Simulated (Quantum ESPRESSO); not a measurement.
Field gradients of CsAsF6 from a PBE PAW density (pw.x of a modified build of Quantum ESPRESSO, JTH datasets) with the all-electron reconstruction of Petrilli and co-workers. The input of pw.x:

```
&CONTROL
  calculation = 'scf'
  prefix = 'x'
  pseudo_dir = './pseudo'
  outdir = './out'
  tprnfor = .true.
/
&SYSTEM
  ibrav = 0
  nat = 8
  ntyp = 3
  ecutwfc = 45
  ecutrho = 180
  occupations = 'fixed'
  nbnd = 37
/
&ELECTRONS
  conv_thr = 1e-11
/
ATOMIC_SPECIES
Cs 132.905 Cs.GGA_PBE-JTH.UPF
As 74.922 As.GGA_PBE-JTH.UPF
F 18.998 F.GGA_PBE-JTH.UPF
CELL_PARAMETERS angstrom
    3.855860124086     2.226181880598     2.622050000000
   -3.855860124086     2.226181880598     2.622050000000
    0.000000000000    -4.452363761197     2.622050000000
ATOMIC_POSITIONS crystal
Cs     0.500000000000     0.500000000000     0.500000000000
As    -0.000000000000     0.000000000000    -0.000000000000
F      0.189590000000     0.275480000000     0.922340000000
F      0.810410000000     0.724520000000     0.077660000000
F      0.922340000000     0.189590000000     0.275480000000
F      0.077660000000     0.810410000000     0.724520000000
F      0.275480000000     0.922340000000     0.189590000000
F      0.724520000000     0.077660000000     0.810410000000
K_POINTS automatic
5 5 5 0 0 0
```
The cell comes from the Materials Project (a computed structure). It is CsAsF6 in R-3; whether this form has been observed was not checked. Stability against distortions was not tested. Forces on the atoms reach 0.43 eV/Å at this level.

Vzz is the sum of three terms, each taken along its main axis: the smooth valence density, the ions (nucleus and frozen core) with the augmentation charges of all other spheres, and the all-electron minus smooth density in the atom's own sphere. The split hangs on the datasets.  Cores are frozen. Against all-electron runs on small test molecules, this scheme's |Vzz| missed by −8 % on As, −6 to +4 % (−29 % in KF) on F. Cs had no test against all-electron runs. Spin–orbit coupling is left out, a limit on Cs.

```csv
site,smooth valence density,ions and other spheres,own sphere,Vzz (a.u.)
Cs (atom 1),-0.042,0.043,[?],[?]
As (atom 2),-0.021,0.021,[?],[?]
"F (atoms 3, 4, 5, 6, 7, 8)",-0.061,0.422,[?],[?]
```

Q: Some entries are withheld; supply them.

A: 
- Cs (atom 1), own sphere: 0.143
- Cs (atom 1), Vzz (a.u.): 0.144
- As (atom 2), own sphere: -0.032
- As (atom 2), Vzz (a.u.): -0.033
- F (atoms 3, 4, 5, 6, 7, 8), own sphere: 1.680
- F (atoms 3, 4, 5, 6, 7, 8), Vzz (a.u.): 2.042
